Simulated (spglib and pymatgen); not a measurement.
# NaZnF3: one structure

Here is the system:

```
NaZnF3
1.0
    5.58326     0.00000     0.00000
    0.00000     7.70172     0.00000
    0.00000     0.00000     5.35052
Na Zn F
4 4 12
Direct
  0.93754   0.75000   0.01888
  0.06246   0.25000   0.98112
  0.56246   0.25000   0.51888
  0.43754   0.75000   0.48112
  0.00000   0.50000   0.50000
  0.50000   0.50000   0.00000
  0.50000   0.00000   0.00000
  0.00000   0.00000   0.50000
  0.30140   0.44190   0.69411
  0.69860   0.55810   0.30589
  0.19860   0.55810   0.19411
  0.80140   0.44190   0.80589
  0.80140   0.05810   0.80589
  0.19860   0.94190   0.19411
  0.69860   0.94190   0.30589
  0.30140   0.05810   0.69411
  0.45928   0.25000   0.11137
  0.54072   0.75000   0.88863
  0.04072   0.75000   0.61137
  0.95928   0.25000   0.38863
```

Question: Reduce this cell to its standard setting and name the space group.

Answer: Orthorhombic, point group mmm, Pearson symbol oP20; the primitive cell holds 20 atoms. Sites, in one of the equivalent choices of origin:

Space group Pnma (No. 62); a = 5.5833 Å, b = 7.7017 Å, c = 5.3505 Å, α = β = γ = 90.00°

| atom | site | symmetry | x | y | z |
|---|---|---|---|---|---|
| Na | 4c | .m. | 0.0625 | 0.2500 | 0.9811 |
| Zn | 4b | -1 | 0.0000 | 0.0000 | 0.5000 |
| F | 8d | 1 | 0.1986 | 0.5581 | 0.1941 |
| F | 4c | .m. | 0.4593 | 0.2500 | 0.1114 |

Structure: Materials Project mp-3795, relaxed with DFT. By spglib and pymatgen, symprec 0.01 Å.
